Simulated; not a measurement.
Unnamed-code run on Ru (P-3m1, 2 atoms in the cell): self-consistent single point.

Computed with PBE (plane waves, PAW; the unnamed code).

The change in words: lattice scaled by 0.98; basis.ecutwfc: 30.9 Ry → 54 Ry. Reference geometry:
```
CELL_PARAMETERS angstrom
      1.35093    -2.33989     0.00000
      1.35093     2.33989     0.00000
      0.00000     0.00000     4.26716
ATOMIC_POSITIONS crystal
  Ru 0.33333 0.66667 0.26172
  Ru 0.66667 0.33333 0.75000
```

Reference input (self-consistent single point, DFT, PBE, plane waves, default PAW files): basis.ecutwfc = 30.9 Ry; kpoints.mp_grid.grid = 14 14 8; hamiltonian.xc = pbe; hamiltonian.pseudopotentials = {kind: paw} (the program's default PAW files); scf.occupations.method = fermi_dirac; scf.occupations.width = 0.0073 Ry. This run's input differs from it in these lines:

Input for the unnamed code:
```diff
@@ -3,5 +3,5 @@
   lattice:
-    - [1.35093500, -2.33988800, 0.00000000]
-    - [1.35093500, 2.33988800, 0.00000000]
-    - [0.00000000, 0.00000000, 4.26716000]
+    - [1.32391600, -2.29309000, 0.00000000]
+    - [1.32391600, 2.29309000, 0.00000000]
+    - [0.00000000, 0.00000000, 4.18181700]
   atoms:
@@ -10,3 +10,3 @@
 basis:
-  ecutwfc: 30.9 Ry
+  ecutwfc: 54.0 Ry
 kpoints:
```

Output, abridged:

```
SCF iter   1: F=—  HF=-11757.191788 eV  |F-HF|=—  |Δ(HF+E_count)|=         —  Δρ=7.26e-3  dr2=2.82e-3  ethr=1.77e-3  ⟨swp⟩=5.0  Hψ=32313  notcnv=0  defer=20
all-band conjugate gradients solve this SCF's bands
automatic band count: the SCF goes on with 24 bands, as 20 were too few: the levels above may hold too much charge
preconditioner: auto → none
   [... lines left out ...]
SCF iter   4: F=—  HF=-11757.193481 eV  |F-HF|=—  |Δ(HF+E_count)|=   9.03e-6  Δρ=1.34e-4  dr2=6.57e-7  ethr=8.23e-8  ⟨swp⟩=2.1  Hψ=6251  notcnv=0  defer=38
SCF iter   5: F=—  HF=-11757.193481 eV  |F-HF|=—  |Δ(HF+E_count)|=   1.37e-7  Δρ=3.47e-5  dr2=6.55e-7  ethr=2.05e-9  ⟨swp⟩=2.3  Hψ=5886  notcnv=0  defer=38
SCF iter   6: F=—  HF=-11757.193481 eV  |F-HF|=—  |Δ(HF+E_count)|=   6.34e-8  Δρ=2.39e-5  dr2=4.02e-7  ethr=2.05e-9  ⟨swp⟩=2.0  Hψ=5182  notcnv=0  defer=38
SCF iter   7: F=-11757.193481 eV  HF=-11757.193481 eV  |F-HF|=6.59e-8  |Δ(HF+E_count)|=   8.82e-8  Δρ=1.02e-5  dr2=7.36e-8  ethr=3.13e-10  ⟨swp⟩=5.7  Hψ=15592  notcnv=0
SCF 1 converged in 7 iterations: F = -11757.193481 eV  dr2 = 7.36e-8
Free energy (F): -11757.193481 eV
Internal energy: -11757.140583 eV  (E = F + TS)
E sigma→0 (E₀):  -11757.167032 eV
Entropy (-TS):   -0.052898 eV (-26.449 meV/atom)
Fermi energy:    25.535210 eV
--- Forces (eV/Å), atoms counted from 1 ---
  atom   1  Ru    -0.00000000     0.00000000    -0.88238090
  atom   2  Ru     0.00000000    -0.00000000     0.88238090
--- Stress (GPa, compression-positive) ---
       30.814419       0.000000       0.000000
       -0.000000      30.814419      -0.000000
        0.000000      -0.000000      32.958453
  P = ⅓ Tr σ = 31.5291 GPa (315.291 kbar)
  The stress holds the Pulay correction. Without it, at fixed plane waves, as pw.x and ABINIT print it: P = 31.5244 GPa
```

The run converged in 7 iterations. Against the reference run the free energy goes up by 90.3 meV/atom, the pressure goes from 7.41 to 31.53 GPa and the largest force goes from 0.660 to 0.882 eV/Å.

The starting cell has typed, rounded lattice constants, without a prior relaxation at this level. Its lattice was rescaled by up to half a per cent. One atom was moved a little off its site on purpose. For this run, on top of that: lattice scaled by 0.98. Spin polarisation is off. The unnamed code's pressure includes its estimate of the finite-basis (Pulay) stress.
